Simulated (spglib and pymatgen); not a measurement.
Space group P6₃mc (No. 186); a = b = 4.361 Å, c = 6.606 Å, α = β = 90.00°, γ = 120.00°

| atom | site | symmetry | x | y | z |
|---|---|---|---|---|---|
| Ba | 2b | 3m. | 0.6667 | 0.3333 | 0.4900 |
| O | 2b | 3m. | 0.3333 | 0.6667 | 0.3850 |

In the conventional cell, repeated periodically, the O atom at (0.3333, 0.6667, 0.3850) of the first cell is removed; no atom relaxes.

Question: Which space group has the crystal after this change?

Answer: Trigonal, point group 3m (order 6, from 12), Pearson symbol hP3. (No energy is implied.) Sites in one of the equivalent settings:

Space group P3m1 (No. 156); a = b = 4.361 Å, c = 6.606 Å, α = β = 90.00°, γ = 120.00°

| atom | site | symmetry | x | y | z |
|---|---|---|---|---|---|
| Ba | 1c | 3m. | 0.6667 | 0.3333 | 0.4900 |
| Ba | 1b | 3m. | 0.3333 | 0.6667 | 0.9900 |
| O | 1c | 3m. | 0.6667 | 0.3333 | 0.8850 |

The structure is the DFT-relaxed one (GGA, GGA+U or r2SCAN) of Materials Project entry mp-1178514. By spglib and pymatgen, symprec 0.01 Å.
